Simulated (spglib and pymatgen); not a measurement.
## EuNiGe$_{3}$: a form to analyse

A powder of EuNiGe3 is tetragonal.

Simulated powder pattern, Cu Kα, λ = 1.54184 Å (kinematic, ideal powder, no thermal factors, no anomalous dispersion; the 18 strongest lines at most, above 1 %, up to 2θ = 90°):

```
2θ (°)  I/Imax (%)
------  ----------
22.44          7.8
29.16           16
34.36           50
34.52          100
36.63           12
41.70           58
47.48          8.9
51.09           17
55.10           25
56.70           14
60.45           19
64.60           13
68.00           14
71.41          5.7
71.51           24
72.80          6.5
85.50          4.9
86.26          6.9
```

Q: Assign Miller indices and find the cell.

A: Centring I, a = 4.332 Å, b = 4.332 Å, c = 9.813 Å, α = 90.00°, β = 90.00°, γ = 90.00°. Lines: 22.44° (101), 29.16° (110), 34.36° (103), 34.52° (112), 36.63° (004), 41.70° (200), 47.48° (114), 51.09° (105), 55.10° (213), 56.70° (204), 60.45° (220), 64.60° (116), 68.00° (215), 71.41° (303), 71.51° (312), 72.80° (224), 85.50° (217), 86.26° (323). The structure behind the pattern has space group I4mm (No. 107); the lines alone need not fix it.

Coordinates from mp-974769 of the Materials Project (computed, not measured). By spglib and pymatgen, symprec 0.01 Å.
